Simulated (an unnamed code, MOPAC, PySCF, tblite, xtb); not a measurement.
Energy landscape of H₂Cl, doublet: collinear Cl-H-H surface. Scanned: Cl-H distance and H-H distance.

- GFN2-xTB, 300 K electronic temperature (tblite)
- UHF/def2-SVP (PySCF)
- FCI/cc-pVDZ = unnamed code with full CI/cc-pVDZ, frozen core
- UHF/cc-pVDZ (unnamed code)
- MP2/cc-pVDZ = MP2 on UHF/cc-pVDZ, frozen core run with the unnamed code
- CCSD/cc-pVDZ = CCSD on UHF/cc-pVDZ, frozen core in the unnamed code
- CCSD(T)/cc-pVDZ = CCSD(T) on UHF/cc-pVDZ, frozen core in the unnamed code
- CASSCF(9,6)/cc-pVDZ (unnamed code)
- MRCISD+Q/cc-pVDZ = unnamed code with FIC MRCISD+Q on CASSCF(9,6)/cc-pVDZ, frozen core
- NEVPT2/cc-pVDZ = SC NEVPT2 on CASSCF(9,6)/cc-pVDZ, frozen core in the unnamed code
- NEVPT4(SD)/cc-pVDZ = FIC NEVPT4(SD) on CASSCF(9,6)/cc-pVDZ, frozen core (unnamed code)
- CCSDT/cc-pVDZ = unnamed code with CCSDT on UHF/cc-pVDZ, frozen core
- CCSDT(Q)/cc-pVDZ = CCSDT(Q) on UHF/cc-pVDZ, frozen core (unnamed code)
- UKS-PBE0/cc-pVDZ = unrestricted PBE0/cc-pVDZ (unnamed code)
- UKS-CAM-B3LYP/cc-pVDZ = unrestricted CAM-B3LYP/cc-pVDZ (unnamed code)
- UKS-PBE/cc-pVDZ = unrestricted PBE/cc-pVDZ (unnamed code)
- PM3, unrestricted, heats of formation (MOPAC)
- AM1, unrestricted, heats of formation (MOPAC)
- GFN1-xTB (xtb)
- UKS-B3LYP/6-31G* = unrestricted B3LYP/6-31G*, spherical d in PySCF 2.14.0
- UHF/STO-3G = unrestricted Hartree-Fock/STO-3G (PySCF 2.14.0)
- UMP2/6-31G* = PySCF with unrestricted MP2 (frozen core)/6-31G*, spherical d
- UHF/LANL2DZ = unrestricted Hartree-Fock/LANL2DZ, with its core potentials past Ne in PySCF

Energies in kJ/mol at chosen points (x: Cl-H distance (Å); y: H-H distance (Å)), relative to x = 3.71, y = 0.74:

| method | (1.29, 1.55) | (3.24, 0.87) | (1.66, 1.09) | (1.92, 1) | (1.92, 0.95) | (2.74, 2.15) | (1.79, 0.87) |
|---|---|---|---|---|---|---|---|
| GFN2-xTB | 22.7 | 4.0 | -14.0 | -15.4 | -22.9 | 344.3 | -30.5 |
| UHF | 47.8 | 22.0 | 118.1 | 99.9 | 81.5 | 332.5 | 65.9 |
| FCI/cc-pVDZ | 33.3 | 15.5 | 78.3 | 71.1 | 55.1 | 397.0 | 37.5 |
| UHF/cc-pVDZ | 47.2 | 22.3 | 114.5 | 98.3 | 80.0 | 331.5 | 63.8 |
| MP2/cc-pVDZ | 15.2 | 18.8 | 85.7 | 80.3 | 61.8 | 396.1 | 41.2 |
| CCSD/cc-pVDZ | 37.3 | 15.6 | 83.9 | 73.9 | 57.5 | 400.6 | 40.3 |
| CCSD(T)/cc-pVDZ | 33.8 | 15.5 | 79.5 | 71.7 | 55.6 | 399.1 | 38.0 |
| CASSCF(9,6)/cc-pVDZ | 39.2 | 11.8 | 93.6 | 78.0 | 63.3 | 358.3 | 53.2 |
| MRCISD+Q/cc-pVDZ | 34.9 | 15.6 | 80.4 | 72.9 | 56.7 | 397.0 | 39.2 |
| NEVPT2/cc-pVDZ | 18.7 | 14.2 | 70.9 | 68.6 | 53.5 | 382.3 | 36.6 |
| NEVPT4(SD)/cc-pVDZ | 32.4 | 15.4 | 78.5 | 72.0 | 56.0 | 395.2 | 38.4 |
| CCSDT/cc-pVDZ | 33.7 | 15.5 | 78.7 | 71.3 | 55.2 | 397.1 | 37.6 |
| CCSDT(Q)/cc-pVDZ | 33.4 | 15.5 | 78.4 | 71.2 | 55.1 | 396.8 | 37.5 |
| UKS-PBE0/cc-pVDZ | 2.5 | 15.0 | 34.9 | 41.1 | 26.7 | 388.5 | 5.1 |
| UKS-CAM-B3LYP/cc-pVDZ | 18.8 | 14.0 | 45.5 | 46.4 | 31.6 | 396.4 | 11.5 |
| UKS-PBE/cc-pVDZ | -6.5 | 11.4 | 11.1 | 19.8 | 7.4 | 371.1 | -12.4 |
| PM3 | 37.7 | 38.6 | 57.6 | 71.0 | 46.8 | 452.0 | -1.7 |
| AM1 | 6.8 | 42.9 | 52.3 | 65.5 | 42.5 | 429.3 | -2.5 |
| GFN1-xTB | 13.4 | 16.3 | 16.2 | 24.2 | 10.6 | 419.5 | -15.3 |
| UKS-B3LYP/6-31G* | 41.4 | 22.0 | 58.1 | 54.4 | 39.0 | 403.1 | 18.2 |
| UHF/STO-3G | 158.2 | 47.9 | 181.8 | 147.7 | 117.7 | 472.1 | 85.6 |
| UMP2/6-31G* | 32.1 | 24.7 | 104.2 | 90.8 | 72.1 | 372.9 | 53.2 |
| UHF/LANL2DZ | 101.6 | 28.4 | 132.2 | 105.5 | 86.7 | 332.8 | 71.0 |
